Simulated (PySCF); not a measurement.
PySCF input (PW6B95/def2-TZVPD):

```python
from pyscf import gto, scf, dft

mol = gto.M(
    atom='''
    Cl   -0.54221995   -1.76617131    0.01326095
    Ge    0.51640954    0.00111244   -0.00070279
    Cl   -0.54985823    1.76381879   -0.01177471
    H     2.04022379    0.00439500   -0.00277659
    ''',
    basis='def2-tzvpd',
    charge=1,
    spin=0,
    verbose=4,
)

mf = dft.RKS(mol, xc='pw6b95').density_fit(auxbasis='def2-universal-jkfit')
mf.grids.level = 3
mf.conv_tol = 1e-9
mf.max_cycle = 100
mf.max_memory = 1500
mf.kernel()
if not mf.converged:
    mf = mf.newton()
    mf.kernel(mf.make_rdm1())
mf.analyze()
```

Output:

```
PySCF version 2.14.0

[INPUT] verbose = 4
[INPUT] num. atoms = 4
[INPUT] num. electrons = 66
[INPUT] charge = 1
[INPUT] spin (= nelec alpha-beta = 2S) = 0
[INPUT] symmetry False subgroup None
[INPUT] Mole.unit = angstrom
[INPUT] Symbol           X                Y                Z      unit          X                Y                Z       unit  Magmom
[INPUT]  1 Cl    -0.542219950000  -1.766171310000   0.013260950000 AA   -1.024647204775  -3.337580064964   0.025059563652 Bohr   0.0
[INPUT]  2 Ge     0.516409540000   0.001112440000  -0.000702790000 AA    0.975872598713   0.002102206930  -0.001328080623 Bohr   0.0
[INPUT]  3 Cl    -0.549858230000   1.763818790000  -0.011774710000 AA   -1.039081462038   3.333134446462  -0.022250977096 Bohr   0.0
[INPUT]  4 H      2.040223790000   0.004395000000  -0.002776590000 AA    3.855464195922   0.008305346317  -0.005246994660 Bohr   0.0

nuclear repulsion = 339.64983730642
number of shells = 55
number of NR pGTOs = 261
number of NR cGTOs = 155
basis = def2-tzvpd
ecp = {}

******** <class 'pyscf.df.df_jk.DFRKS'> ********
method = DFRKS
initial guess = minao
damping factor = 0
level_shift factor = 0
DIIS = <class 'pyscf.scf.diis.CDIIS'>
diis_start_cycle = 1
diis_space = 8
diis_damp = 0
SCF conv_tol = 1e-09
SCF conv_tol_grad = None
SCF max_cycles = 100
direct_scf = False
XC library pyscf.dft.libxc version 7.1.2
    S. Lehtola, C. Steigemann, M. J. T. Oliveira, and M. A. L. Marques,  SoftwareX 7, 1–5 (2018)
XC functionals = pw6b95
    Y. Zhao and D. G. Truhlar,  J. Phys. Chem. A 109, 5656 (2005)
radial grids:
    Treutler-Ahlrichs [JCP 102, 346 (1995); DOI:10.1063/1.469408] (M4) radial grids

becke partition: Becke, JCP 88, 2547 (1988); DOI:10.1063/1.454033
pruning grids: <function nwchem_prune>
grids dens level: 3
symmetrized grids: False
atomic radii adjust function: <function treutler_atomic_radii_adjust>
small_rho_cutoff = 0
Set gradient conv threshold to 3.16228e-05
Initial guess from minao.
tot grids = 68208
******** <class 'pyscf.df.df.DF'> ********
auxbasis = def2-universal-jkfit
init E= -2999.48122996124
  HOMO = -0.373447296248633  LUMO = -0.108201908345909  gap/eV = 7.21769
cycle= 1 E= -2999.3714182683  delta_E= 0.11  |g|= 0.83  |ddm|= 1.77
  HOMO = -0.556180513463536  LUMO = -0.411029175752141  gap/eV = 3.94977
cycle= 2 E= -2999.1777534584  delta_E= 0.194  |g|= 1.34  |ddm|= 1.52
  HOMO = -0.588158154972107  LUMO = -0.341195395878763  gap/eV = 6.72020
cycle= 3 E= -2999.48891597585  delta_E= -0.311  |g|= 0.107  |ddm|= 0.993
[...]
cycle= 9 E= -2999.49093670238  delta_E= -7.91e-10  |g|= 1.36e-05  |ddm|= 5.05e-05
  HOMO = -0.574405426792917  LUMO = -0.332708490922112  gap/eV = 6.57691
Extra cycle  E= -2999.49093670238  delta_E= 2.73e-12  |g|= 1.42e-05  |ddm|= 2.42e-05
converged SCF energy = -2999.49093670238
**** SCF Summaries ****
Total Energy =                       -2999.490936702381532
Nuclear Repulsion Energy =             339.649837306420011
One-electron Energy =                -4827.054504164306309
Two-electron Energy =                 1487.913730155504936
Two-electron Coulomb Energy =         1625.383311263530231
DFT Exchange-Correlation Energy =     -137.469581108025267
HOMO-LUMO gap [eV] =                     6.576908621831656
**** MO energy ****
MO #1   energy= -399.893094555832  occ= 2
MO #2   energy= -102.179540042436  occ= 2
MO #3   energy= -102.179539588731  occ= 2
MO #4   energy= -50.3598717191725  occ= 2
MO #5   energy= -44.8427997655128  occ= 2
MO #6   energy= -44.8389647279486  occ= 2
MO #7   energy= -44.8381851807271  occ= 2
MO #8   energy= -9.81844630438756  occ= 2
MO #9   energy= -9.8184441826814   occ= 2
MO #10  energy= -7.55050972617162  occ= 2
MO #11  energy= -7.55050546843381  occ= 2
MO #12  energy= -7.54501414424797  occ= 2
MO #13  energy= -7.54501321191487  occ= 2
MO #14  energy= -7.54321635580148  occ= 2
MO #15  energy= -7.54321453483563  occ= 2
MO #16  energy= -6.64507282763991  occ= 2
MO #17  energy= -4.80581332427759  occ= 2
MO #18  energy= -4.79660173844818  occ= 2
MO #19  energy= -4.79390604667329  occ= 2
MO #20  energy= -1.59613750897944  occ= 2
MO #21  energy= -1.5931117531657   occ= 2
MO #22  energy= -1.59045072398253  occ= 2
MO #23  energy= -1.58648080137392  occ= 2
MO #24  energy= -1.58559144190287  occ= 2
MO #25  energy= -1.11002347839537  occ= 2
MO #26  energy= -1.08429575492807  occ= 2
MO #27  energy= -0.810376693024551 occ= 2
MO #28  energy= -0.666517941039202 occ= 2
MO #29  energy= -0.660729361704305 occ= 2
MO #30  energy= -0.610734393708636 occ= 2
MO #31  energy= -0.581618349776632 occ= 2
MO #32  energy= -0.581530144361698 occ= 2
MO #33  energy= -0.574405426792917 occ= 2
MO #34  energy= -0.332708490922112 occ= 0
MO #35  energy= -0.295390881656825 occ= 0
MO #36  energy= -0.195359597888537 occ= 0
MO #37  energy= -0.154151601479736 occ= 0
MO #38  energy= -0.134805626486368 occ= 0
MO #39  energy= -0.102886966765711 occ= 0
MO #40  energy= -0.0924956923146874 occ= 0
MO #41  energy= -0.0868839368305049 occ= 0
MO #42  energy= -0.0836498724360404 occ= 0
MO #43  energy= -0.0746411167295169 occ= 0
MO #44  energy= -0.071099110327051 occ= 0
MO #45  energy= -0.0626776847218114 occ= 0
MO #46  energy= -0.0453460863427653 occ= 0
MO #47  energy= -0.043500871505656 occ= 0
MO #48  energy= -0.0331692030086612 occ= 0
MO #49  energy= -0.0205807782511338 occ= 0
MO #50  energy= 0.00427489449807283 occ= 0
MO #51  energy= 0.011777274975667  occ= 0
MO #52  energy= 0.0471981946628166 occ= 0
MO #53  energy= 0.0491961735969099 occ= 0
MO #54  energy= 0.051537597719807  occ= 0
MO #55  energy= 0.0641130605659231 occ= 0
MO #56  energy= 0.0670726855198758 occ= 0
MO #57  energy= 0.0785272678457545 occ= 0
MO #58  energy= 0.0822896861084821 occ= 0
MO #59  energy= 0.0923480011816773 occ= 0
MO #60  energy= 0.116864644334283  occ= 0
MO #61  energy= 0.130075031728602  occ= 0
MO #62  energy= 0.13221446228811   occ= 0
MO #63  energy= 0.136672387433588  occ= 0
MO #64  energy= 0.162037325317564  occ= 0
MO #65  energy= 0.172616695211825  occ= 0
MO #66  energy= 0.183749585127893  occ= 0
MO #67  energy= 0.188323306130038  occ= 0
MO #68  energy= 0.2041750167971    occ= 0
MO #69  energy= 0.240191469011951  occ= 0
MO #70  energy= 0.262973306887744  occ= 0
MO #71  energy= 0.273749573758605  occ= 0
MO #72  energy= 0.291384403957265  occ= 0
MO #73  energy= 0.305073164603497  occ= 0
MO #74  energy= 0.363791082483838  occ= 0
MO #75  energy= 0.379997060658462  occ= 0
MO #76  energy= 0.382112512334681  occ= 0
MO #77  energy= 0.397448093080132  occ= 0
MO #78  energy= 0.403208144657136  occ= 0
MO #79  energy= 0.405918641963368  occ= 0
MO #80  energy= 0.412947827388338  occ= 0
MO #81  energy= 0.427174222690942  occ= 0
MO #82  energy= 0.439914084761481  occ= 0
MO #83  energy= 0.441990797948662  occ= 0
MO #84  energy= 0.453426391944124  occ= 0
MO #85  energy= 0.454086092719188  occ= 0
MO #86  energy= 0.489634512752091  occ= 0
MO #87  energy= 0.509195776987647  occ= 0
MO #88  energy= 0.558578929298275  occ= 0
MO #89  energy= 0.594881855316753  occ= 0
MO #90  energy= 0.639459657663004  occ= 0
MO #91  energy= 0.757710149531626  occ= 0
MO #92  energy= 0.794683513960841  occ= 0
MO #93  energy= 0.800504900719805  occ= 0
MO #94  energy= 0.834268721702497  occ= 0
MO #95  energy= 0.872971567516821  occ= 0
MO #96  energy= 0.91222918679836   occ= 0
MO #97  energy= 0.936255671900577  occ= 0
MO #98  energy= 0.951029459014055  occ= 0
MO #99  energy= 0.967976882513303  occ= 0
MO #100 energy= 0.989991850766004  occ= 0
MO #101 energy= 0.993780146626113  occ= 0
MO #102 energy= 1.03101926985152   occ= 0
MO #103 energy= 1.12626337689213   occ= 0
MO #104 energy= 1.25324443082028   occ= 0
MO #105 energy= 1.58793950463015   occ= 0
MO #106 energy= 1.62201703887284   occ= 0
MO #107 energy= 1.69088278911982   occ= 0
[...]
```
